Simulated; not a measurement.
# A self-consistent single point of TaFe3 (Pm-3n, 8 atoms in the cell) with the unnamed code

Computed with LDA (PW92), default PAW files made with PBE (plane waves; the unnamed code).

The input file:

Input for the unnamed code:
```yaml
# TaFe3
crystal:
  lattice:
    - [4.313397, 0.000000, 0.000000]
    - [0.000000, 4.313397, 0.000000]
    - [0.000000, 0.000000, 4.313397]
  atoms:
    - { symbol: Fe, position: [0.250000, 0.000000, 0.500000], spin: 4.0 }
    - { symbol: Fe, position: [0.750000, 0.000000, 0.500000], spin: 4.0 }
    - { symbol: Fe, position: [0.000000, 0.500000, 0.250000], spin: 4.0 }
    - { symbol: Fe, position: [0.000000, 0.500000, 0.750000], spin: 4.0 }
    - { symbol: Fe, position: [0.500000, 0.250000, 0.000000], spin: 4.0 }
    - { symbol: Fe, position: [0.500000, 0.750000, 0.000000], spin: 4.0 }
    - { symbol: Ta, position: [0.000000, 0.000000, 0.000000] }
    - { symbol: Ta, position: [0.500000, 0.500000, 0.500000] }
kpoints:
  mp_grid: { grid: [5, 5, 5] }
hamiltonian:
  xc: lda
  pseudopotentials: { kind: paw }
magnetization:
  spin_polarized: true
scf:
  occupations: { method: methfessel_paxton, width: 0.2 }
output:
  forces: true
  eigenvalues: true
  stress: true
```

Output (repeated stretches shortened):

```
WARN basis.ecutwfc = 420 eV, the default
WARN dft: RAYON_NUM_THREADS=1 ignored (pool sized by the plan → 1); use --threads N
Pseudopotentials: kind: paw
Pseudopotential: Fe, paw, valence charge 16
Pseudopotential: Ta, paw, valence charge 13
Crystal: 8 atoms, lattice volume = 80.252 Å³
Basis set: ecut = 420 eV, 1551 PW (Γ)
Bands: 88, of which v1, the nominal top of the filled ones, is band 61 counted from 1 (60 counted from 0)
Symmetry: 48 space group operations
Space group: Pm-3n (ITA 223), of the structure as read, at distance tolerance 4.3e-5 Å
Magnetic group: BNS 223.104 (UNI 1606), of the structure as read, at distance tolerance 4.3e-5 Å
k-points: 10 of 125
PAW frozen core: Fe, regenerated for the run's functional, and the local potential with it
PAW frozen core: Ta, regenerated for the run's functional, and the local potential with it
Initial density: superposition of atomic densities (chi_scale 0.1, normalization cell)
Starting moments: Σ|m| = 24 μB on 6 of 8 sites
Initial wavefunctions: pseudopotential atomic-orbital guess
Eigensolver: davidson
Functional: x = slater, c = lda
SCF iter   1: F=—  HF=-45889.274487 eV  |F-HF|=—  |Δ(HF+E_count)|=         —  Δρ=3.61e-1 (↑3.61e-1 ↓1.74e-1)  dr2=2.53e1  dr2_m=5.10e1  M=7.551 μB ∫|m|=8.016 μB  β_m=0.30  ethr=3.10e-3  ⟨swp⟩=5.1  Hψ=5944  notcnv=0  defer=16
Mixer restart at iter 1: flushing history
all-band conjugate gradients solve this SCF's bands
preconditioner: auto → Kerker (q_TF=auto, 2.926 Å⁻¹)
spin=Collinear: Kerker preconditioning applied to the charge; magnetization (m = ρ↑ − ρ↓) channel mixes plain (no charge-response kernel on spin).
SCF iter   2: F=—  HF=-45874.884621 eV  |F-HF|=—  |Δ(HF+E_count)|=    1.44e1  Δρ=1.56e-1 (↑1.56e-1 ↓1.29e-1)  dr2=1.03e0  dr2_m=1.47e1  M=9.512 μB ∫|m|=10.185 μB  β_m=0.43  ethr=3.10e-3  ⟨swp⟩=3.0  Hψ=3319  notcnv=0  defer=222
   [... lines left out ...]
SCF iter  17: F=—  HF=-45881.916012 eV  |F-HF|=—  |Δ(HF+E_count)|=   6.06e-4  S|Δr|=    0.00e0  Δρ=3.24e-4 (↑3.05e-4 ↓3.24e-4)  dr2=1.01e-6  dr2_m=7.22e-5  M=8.163 μB ∫|m|=8.936 μB  β_m=0.87  ethr=1.26e-9  ⟨swp⟩=4.2  Hψ=3893  notcnv=0  defer=222
SCF iter  18: F=—  HF=-45881.916047 eV  |F-HF|=—  |Δ(HF+E_count)|=   3.50e-5  S|Δr|=    0.00e0  Δρ=4.96e-5 (↑2.77e-5 ↓4.96e-5)  dr2=5.17e-7  dr2_m=1.02e-6  M=8.134 μB ∫|m|=8.904 μB  β_m=0.93  ethr=8.27e-10  ⟨swp⟩=3.0  Hψ=3281  notcnv=0  defer=222
SCF iter  19: F=—  HF=-45881.916047 eV  |F-HF|=—  |Δ(HF+E_count)|=   4.52e-7  S|Δr|=    0.00e0  Δρ=1.13e-5 (↑1.13e-5 ↓1.12e-5)  dr2=8.77e-9  dr2_m=9.01e-8  M=8.132 μB ∫|m|=8.901 μB  β_m=0.97  ethr=8.20e-11  ⟨swp⟩=8.8  Hψ=8336  notcnv=0
SCF iter  20: F=-45881.916047 eV  HF=-45881.916047 eV  |F-HF|=1.06e-9  |Δ(HF+E_count)|=   4.25e-8  S|Δr|=    0.00e0  Δρ=3.43e-6 (↑3.43e-6 ↓3.17e-6)  dr2=4.36e-10  dr2_m=7.88e-9  M=8.131 μB ∫|m|=8.900 μB  ethr=7.19e-12  ⟨swp⟩=3.4  Hψ=4037  notcnv=0
SCF 1 converged in 20 iterations: F = -45881.916047 eV  dr2 = 4.36e-10
Stability not checked (fill_not_monotonic)
SCF converged after 20 iterations
Magnetization: 8.1308 μB (65.0654 up, 56.9346 down)
Absolute magnetization: 8.8999 μB (∫|ρ↑−ρ↓|, with the PAW one-centre terms)
Spin contamination: 0.1360 ħ² per cell (⟨S²⟩ above its minimum at these occupations)
Per-site moments (μB) at R_I (Å): [(1.3669215519421187, 0.88963813125), (1.3669215519421185, 0.88963813125), (1.3669215519421192, 0.88963813125), (1.3669215519421192, 0.88963813125), (1.3669215519421176, 0.88963813125), (1.3669215519421176, [...]
Free energy (F): -45881.916047 eV
Harris-Foulkes:  -45881.916047 eV  (|F-HF|=1.06e-9)
Internal energy: -45881.913227 eV  (E = F + TS)
E sigma→0 (E₀):  -45881.915342 eV
Entropy (-TS):   -0.002821 eV (-0.353 meV/atom)
Fermi energy:    24.869491 eV
--- Per-component energies (eV) ---
  E_band       = -748.043894
  E_kinetic    = 2934.990961
  E_local      = -12184.519693  (includes V_loc(G=0)·N_el)
  E_nonlocal   = 1372.288150
  E_hartree    = 5262.196690
  E_xc         = -1166.439399
  E_vxc        = -1356.597363  (∫ρ·V_xc dr)
  E_paw        = -24138.628462  (= ΣΔE_a)
  E_vpaw       = -2038.605413  (= ΣTr[D̂ρ^β])
  E_aug_tail   = 0.004886  (compensation charges beyond the density's cutoff)
  E_ewald      = -17964.733380
  E_core_change = 2.927020  (= ΣΔE_core)
  E_smearing   = -0.002821  (= −TS)
  E_closure    = -0.000000  (closes the sum)
  Σ components = -45881.916047   (vs F -45881.916047, Δ=0.00e0)
--- Forces (eV/Å), atoms counted from 1 ---
  atom   1  Fe    -0.00000000     0.00000000     0.00000000
   [... zero for the other atoms too ...]
  max |Σ_I F_I| component: 4.63e-17 eV/Å
--- Stress (GPa, compression-positive) ---
       70.863510      -0.000000       0.000000
        0.000000      70.863510       0.000000
        0.000000       0.000000      70.863510
  P = ⅓ Tr σ = 70.8635 GPa (708.635 kbar)
  The stress holds the Pulay correction. Without it, at fixed plane waves, as pw.x and ABINIT print it: P = 70.5932 GPa
--- Band table (eV; the first three rows and the last of 20) ---
  k-point 0 ↑: bands = ["-62.2728", "-62.2255", "-62.2255", "-62.0779", "-62.0779", "-62.0779", "-41.9884", "-41.9875", "-29.2581", "-29.2581", "-29.1688", "-28.7896", "-28.7896", "-28.7896", "-28.5932", "-28.5932", "-28.5932", "-28.5915", [...]
  k-point 1 ↑: bands = ["-62.2654", "-62.2288", "-62.2145", "-62.0933", "-62.0780", "-62.0780", "-41.9891", "-41.9884", "-29.2553", "-29.2249", "-29.1184", "-28.7864", "-28.7864", "-28.7648", "-28.6199", "-28.6199", "-28.6061", "-28.5860", [...]
  k-point 2 ↑: bands = ["-62.2510", "-62.2379", "-62.1803", "-62.1331", "-62.0781", "-62.0781", "-41.9901", "-41.9898", "-29.2455", "-29.2295", "-28.8902", "-28.7816", "-28.7816", "-28.7053", "-28.6484", "-28.6322", "-28.6322", "-28.5823", [...]
  k-point 9 ↓: bands = ["-60.6096", "-60.5998", "-60.5998", "-60.5519", "-60.5519", "-60.5470", "-42.0552", "-42.0552", "-27.3782", "-27.3782", "-27.3627", "-27.2097", "-27.2054", "-27.1668", "-27.1668", "-27.1112", "-27.0997", "-27.0786", [...]
```

The run converged in 20 iterations.

The starting cell was generated: these elements placed on a structure prototype, without a prior relaxation; it need not be a known phase or ordering of this composition. Spin-orbit coupling is off. The magnetic order is the one reached from the typed start; others were not searched systematically. With a pressure of about 71 GPa the cell is away from its equilibrium volume at this level. The unnamed code's pressure includes its estimate of the finite-basis (Pulay) stress.
